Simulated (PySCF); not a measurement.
Gas-phase reaction: S2 + 4 C4H10 (n-butane) ⇌ 2 (CH3)2S + 4 C3H7 (n-propyl)

Method: PySCF energies (xtb for GFN2) plus ideal-gas RRHO corrections (1 bar). † marks an energy on the PBE0/def2-TZVP geometry and frequencies; other levels use their own. 6-31G* has spherical d functions here. Open shells (unrestricted): S2 (multiplicity 3), C3H7 (n-propyl) (multiplicity 2); the rest are closed-shell singlets. GFN2 has no spin-polarisation term. B3LYP is the form with VWN-RPA correlation. Warning, point group unlike the PBE0 one: C3H7 (n-propyl) (GFN2-xTB).

```csv
level,"ΔH°(298 K), kJ"
B3LYP/def2-TZVP†,658
GFN2-xTB,973
HF/6-31G*,?
PBE/def2-SVP,718
LDA/def2-TZVP†,?
```

What belongs in the gaps?


- HF/6-31G*, ΔH°(298 K), kJ: 503
- LDA/def2-TZVP†, ΔH°(298 K), kJ: 787
